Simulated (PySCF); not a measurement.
Members of the series CXY, Y = H; each row names its spin state. Gas-phase values, no solvent. One relaxed conformer stands for each flexible species; it need not be the lowest. Strings in code marks are SMILES.

Level of theory: PySCF with PBE-D3(BJ)/def2-TZVP // PBE0-D3(BJ)/def2-TZVP. 

```
species                                                                        highest occupied spin orbital (eV)
-----------------------------------------------------------------------------  ----------------------------------
X = methyl, multiplicity 3 (`[CH]C` (lower triplet))                                                        -4.66
X = fluoro, multiplicity 3 (`[CH]F` (excited triplet))                                                      -4.80
X = hydroxy, multiplicity 3 (`[CH]O` (excited triplet; H–C–O–H torsion 102°))                               -4.44
X = amino, multiplicity 1 (`N[CH]` (lower singlet))                                                             –
X = amino, multiplicity 3 (`[CH]N` (excited triplet))                                                       -4.23
X = AlH2, multiplicity 3 (`[AlH2][CH]` (lower triplet))                                                     -5.67
```
